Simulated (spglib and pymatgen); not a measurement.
## ZrSb$_{2}$ in Pnnm

Space group Pnnm (No. 58); a = 10.0503 Å, b = 15.0530 Å, c = 3.9340 Å, α = 90.00°, β = 90.00°, γ = 90.00°

```csv
atom,site,symmetry,x,y,z
Zr,4g,..m,0.1690,0.5070,0.0000
Zr,4g,..m,0.0201,0.2511,0.0000
Sb,4g,..m,0.1165,0.0582,0.0000
Sb,4g,..m,0.3372,0.3409,0.0000
Sb,4g,..m,0.2287,0.1979,0.5000
Sb,4g,..m,0.5120,0.1024,0.0000
```

Q: Do the factor-group analysis of the Γ-point phonons.

A: Point group mmm, 24 atoms in the primitive cell, 72 modes. Γ = 12Ag + 12B1g + 6B2g + 6B3g + 6Au + 6B1u + 12B2u + 12B3u. Acoustic: B1u + B2u + B3u. IR active: 5B1u + 11B2u + 11B3u. Raman active: 12Ag + 12B1g + 6B2g + 6B3g. Silent: 6Au. (Labels as in phonopy's character tables, standard setting.)

Q: Which tensor components does the point group allow?

A: 
| Property | Value |
|---|---|
| Point group | mmm |
| Centre of inversion | yes |
| Chiral (Sohncke) group | no |
| Spontaneous polarisation | forbidden |
| Dielectric tensor | 3 independent; non-zero ε11, ε22, ε33 |
| Piezoelectric tensor | all zero |
| Elastic tensor | 9 independent; non-zero C11, C12, C13, C22, C23, C33, C44, C55, C66 |

(Cartesian frame: a along x, b in the xy plane; Voigt indices.)

The structure is the DFT-relaxed one (GGA, GGA+U or r2SCAN) of Materials Project entry mp-979. Worked out with spglib and pymatgen to 0.01 Å.
